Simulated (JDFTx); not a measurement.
An input for JDFTx (a modified build) (CaPb(100), CANDLE, water, 1 M NaCl; bohr, hartree) and the course of its log:

```
lattice \
  6.7399727851 0.0000000000 0.0000000000 \
  0.0000000000 8.7447265390 0.0000000000 \
  0.0000000000 0.0000000000 37.0386320427
coords-type Lattice
ion Ca 0.0000000000 0.0000000000 -0.0905217082 0
ion Ca 0.0000000000 0.0000000000 0.0905217082 0
ion Pb 0.5000000000 0.5000000000 0.0000000000 0
ion-species pseudo/ca_pbe_v1.upf
ion-species pseudo/pb_pbe_v1.upf
elec-cutoff 20 100
elec-ex-corr gga-PBE
coulomb-interaction Slab 001
coulomb-truncation-embed 0 0 0
kpoint-folding 6 6 1
elec-smearing Fermi 0.01
elec-n-bands 26
target-mu -0.040057
electronic-scf nIterations 100 energyDiffThreshold 1e-07
fluid LinearPCM
pcm-variant CANDLE
fluid-solvent H2O
fluid-cation Na+ 1
fluid-anion Cl- 1
fluid-minimize nIterations 400 knormThreshold 1e-12
wavefunction read f0.wfns
elec-initial-eigenvals f0.eigenvals
elec-initial-fillings read f0.fillings
fluid-initial-state f0.fluidState
dump-name f0_u0.$VAR
dump End State Ecomponents EigStats BandEigs Forces ElecDensity IonicPositions Fillings Kpoints Dtot FluidDebug BoundCharge FluidDensity
```

```
[one cycle in 5 is shown, and the last three; fluid-solver lines are left out]
	FillingsUpdate:  mu: -0.040057000  nElectrons: 37.190637
SCF: Cycle:  0   G: -133.214601096566611   dG: +2.594e-01   |Residual|: 1.310e-01   |deigs|: 3.749e-05
	FillingsUpdate:  mu: -0.040057000  nElectrons: 45.147905
SCF: Cycle:  5   G: -125.553778465894908   dG: +6.893e+00   |Residual|: 5.974e-01   |deigs|: 4.695e-02
	FillingsUpdate:  mu: -0.040057000  nElectrons: 38.178431
SCF: Cycle: 10   G: -132.554572464160259   dG: +5.964e-02   |Residual|: 2.065e-01   |deigs|: 3.224e-03
	FillingsUpdate:  mu: -0.040057000  nElectrons: 35.243376
SCF: Cycle: 15   G: -133.500914568989145   dG: -4.554e-01   |Residual|: 5.347e-02   |deigs|: 2.348e-02
	FillingsUpdate:  mu: -0.040057000  nElectrons: 33.982092
SCF: Cycle: 20   G: -133.468968952758246   dG: +1.830e-02   |Residual|: 1.731e-02   |deigs|: 8.133e-03
	FillingsUpdate:  mu: -0.040057000  nElectrons: 34.107030
SCF: Cycle: 25   G: -133.468576876887909   dG: +6.647e-03   |Residual|: 1.371e-02   |deigs|: 2.493e-03
	FillingsUpdate:  mu: -0.040057000  nElectrons: 33.928451
SCF: Cycle: 30   G: -133.466234409900323   dG: +1.710e-03   |Residual|: 6.748e-03   |deigs|: 5.154e-03
	FillingsUpdate:  mu: -0.040057000  nElectrons: 33.733476
SCF: Cycle: 35   G: -133.466515837303234   dG: +6.441e-04   |Residual|: 3.029e-03   |deigs|: 1.489e-03
	FillingsUpdate:  mu: -0.040057000  nElectrons: 33.772838
SCF: Cycle: 40   G: -133.465744450120809   dG: +2.750e-04   |Residual|: 5.465e-03   |deigs|: 1.497e-03
	FillingsUpdate:  mu: -0.040057000  nElectrons: 33.810702
SCF: Cycle: 45   G: -133.466421584951689   dG: -3.360e-04   |Residual|: 5.080e-03   |deigs|: 5.808e-04
	FillingsUpdate:  mu: -0.040057000  nElectrons: 33.724682
SCF: Cycle: 50   G: -133.468234949906048   dG: -8.116e-04   |Residual|: 1.255e-02   |deigs|: 5.768e-03
	FillingsUpdate:  mu: -0.040057000  nElectrons: 33.632015
SCF: Cycle: 55   G: -133.464679028434915   dG: +1.290e-03   |Residual|: 4.389e-03   |deigs|: 2.098e-03
	FillingsUpdate:  mu: -0.040057000  nElectrons: 33.737132
SCF: Cycle: 60   G: -133.465216394885090   dG: -1.757e-02   |Residual|: 4.544e-03   |deigs|: 1.050e-02
	FillingsUpdate:  mu: -0.040057000  nElectrons: 33.705656
SCF: Cycle: 65   G: -133.467307524196855   dG: -7.845e-04   |Residual|: 4.961e-03   |deigs|: 6.212e-04
	FillingsUpdate:  mu: -0.040057000  nElectrons: 33.877825
SCF: Cycle: 70   G: -133.464553077784132   dG: +1.014e-03   |Residual|: 8.805e-03   |deigs|: 2.276e-03
	FillingsUpdate:  mu: -0.040057000  nElectrons: 33.642307
SCF: Cycle: 75   G: -133.464171785772123   dG: +1.583e-04   |Residual|: 6.595e-03   |deigs|: 9.378e-04
	FillingsUpdate:  mu: -0.040057000  nElectrons: 33.821737
SCF: Cycle: 80   G: -133.468724217964308   dG: -1.953e-03   |Residual|: 7.046e-03   |deigs|: 3.579e-03
	FillingsUpdate:  mu: -0.040057000  nElectrons: 33.841366
SCF: Cycle: 85   G: -133.464929286394465   dG: -1.206e-05   |Residual|: 7.272e-03   |deigs|: 4.025e-05
	FillingsUpdate:  mu: -0.040057000  nElectrons: 33.775627
SCF: Cycle: 90   G: -133.467511253482257   dG: -6.727e-05   |Residual|: 5.348e-03   |deigs|: 8.960e-04
	FillingsUpdate:  mu: -0.040057000  nElectrons: 33.510157
SCF: Cycle: 95   G: -133.453060219509723   dG: +5.655e-04   |Residual|: 1.588e-02   |deigs|: 5.288e-04
	FillingsUpdate:  mu: -0.040057000  nElectrons: 33.633333
SCF: Cycle: 97   G: -133.464896873758079   dG: -1.157e-02   |Residual|: 6.644e-03   |deigs|: 4.800e-03
	FillingsUpdate:  mu: -0.040057000  nElectrons: 33.712109
SCF: Cycle: 98   G: -133.467373331265435   dG: -2.476e-03   |Residual|: 4.262e-03   |deigs|: 2.499e-03
	FillingsUpdate:  mu: -0.040057000  nElectrons: 33.750775
SCF: Cycle: 99   G: -133.467740798130791   dG: -3.675e-04   |Residual|: 3.904e-03   |deigs|: 1.249e-03
SCF: None of the convergence criteria satisfied after 100 iterations.
IonicMinimize: Iter:   0  G: -133.467740798130791  |grad|_K:  0.000e+00
IonicMinimize: Converged (|grad|_K<1.000000e-04).
```

This run gave no converged result. The electronic loop ended without meeting its threshold, so the last energy, electron count and forces aren't results.
